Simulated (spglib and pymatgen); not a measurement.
```cif
data_Ba6Ir4Na2O18
_chemical_formula_sum 'Na2 Ba6 Ir4 O18'
_space_group_name_H-M_alt 'P63/mmc'
_space_group_IT_number 194
_space_group_name_Hall '-P 6c 2c'
_cell_length_a 5.96241
_cell_length_b 5.96241
_cell_length_c 14.60820
_cell_angle_alpha 90.000
_cell_angle_beta 90.000
_cell_angle_gamma 120.000
loop_
_atom_site_label
_atom_site_type_symbol
_atom_site_symmetry_multiplicity
_atom_site_Wyckoff_symbol
_atom_site_fract_x
_atom_site_fract_y
_atom_site_fract_z
_atom_site_occupancy
Na1 Na 2 a 0.00000 0.00000 0.00000 1
Ba1 Ba 4 f 0.66667 0.33333 0.08390 1
Ba2 Ba 2 b 0.00000 0.00000 0.25000 1
Ir1 Ir 4 f 0.33333 0.66667 0.16250 1
O1 O 12 k 0.17980 0.35960 0.08920 1
O2 O 6 h 0.02060 0.51030 0.25000 1
```

List the strongest reflections for Cu Kα1 radiation (λ = 1.54056 Å).

Simulated powder pattern, Cu Kα1, λ = 1.54056 Å (kinematic, ideal powder, no thermal factors, no anomalous dispersion; the 30 strongest lines at most, above 1 %, up to 2θ = 90°):

| 2θ (°) | I/Imax (%) | hkl |
|---|---|---|
| 12.11 | 8.5 | (0002) |
| 17.16 | 15 | (1 0 -1 0) |
| 18.21 | 31 | (1 0 -1 1) |
| 24.35 | 3.4 | (0004) |
| 25.12 | 12 | (1 0 -1 3) |
| 29.95 | 100 | (1 1 -2 0)+(1 0 -1 4) |
| 32.41 | 4.7 | (1 1 -2 2) |
| 35.27 | 27 | (1 0 -1 5) |
| 36.90 | 3.6 | (2 0 -2 2) |
| 38.97 | 5.3 | (1 1 -2 4) |
| 39.47 | 9.9 | (2 0 -2 3) |
| 42.86 | 17 | (2 0 -2 4) |
| 46.92 | 29 | (2 0 -2 5)+(1 0 -1 7) |
| 50.33 | 3.9 | (2 1 -3 3) |
| 53.16 | 3.6 | (1 0 -1 8) |
| 53.17 | 25 | (3 0 -3 0)+(2 1 -3 4) |
| 56.67 | 23 | (2 1 -3 5)+(2 0 -2 7) |
| 59.66 | 2.9 | (1 0 -1 9) |
| 62.22 | 3.4 | (2 0 -2 8) |
| 62.23 | 14 | (2 2 -4 0) |
| 65.42 | 7.8 | (2 1 -3 7) |
| 68.19 | 3.3 | (2 0 -2 9) |
| 70.58 | 3.0 | (2 1 -3 8) |
| 70.58 | 4.7 | (3 1 -4 4) |
| 73.60 | 7.4 | (3 1 -4 5)+(4 0 -4 1) |
| 76.23 | 3.0 | (2 1 -3 9) |
| 81.44 | 9.2 | (3 1 -4 7)+(4 0 -4 5) |
| 86.23 | 7.9 | (1 1 -2 12) |
| 86.25 | 11 | (4 1 -5 0)+(3 2 -5 4) |
| 89.12 | 6.5 | (3 2 -5 5)+(4 0 -4 7) |

The structure is the DFT-relaxed one (GGA, GGA+U or r2SCAN) of Materials Project entry mp-21876. (spglib and pymatgen; tolerance 0.01 Å.)
